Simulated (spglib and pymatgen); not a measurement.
Space group Cmcm (No. 63); a = 4.022 Å, b = 13.912 Å, c = 13.861 Å, α = β = γ = 90.00°

```csv
atom,site,symmetry,x,y,z
Rb,4c,m2m,0.0000,0.1066,0.2500
Gd,8f,m..,0.0000,0.3659,0.0613
Cu,4c,m2m,0.0000,0.1655,0.7500
S,4a,2/m..,0.0000,0.0000,0.0000
S,8f,m..,0.0000,0.7408,0.1096
S,4c,m2m,0.0000,0.4234,0.2500
```

### Question
Describe the stacking of atomic layers parallel to (001) and the surface mesh of an ideal cut.

### Answer
Surface mesh 4.022 Å × 7.241 Å, angle 106.1°, area 27.98 Å². The stacking repeats (up to a lateral shift) every 13.861 Å. Layers (atoms within 0.1 Å grouped), per mesh:

| layer | height (Å) | atoms | gap to next (Å) |
|---|---|---|---|
| 1 | 0.00 | S | 0.67 |
| 2 | 0.67 | Gd | 0.85 |
| 3 | 1.52 | S | 0.85 |
| 4 | 2.37 | Gd | 0.67 |
| 5 | 3.04 | S | 1.95 |
| 6 | 4.98 | Cu Rb S | 1.95 |
| 7 | 6.93 | S | 0.67 |
| 8 | 7.60 | Gd | 0.85 |
| 9 | 8.45 | S | 0.85 |
| 10 | 9.30 | Gd | 0.67 |
| 11 | 9.97 | S | 1.95 |
| 12 | 11.92 | Cu Rb S | 1.95 |

Structure: Materials Project mp-12322, relaxed with DFT. Analysis: spglib and pymatgen, 0.01 Å.
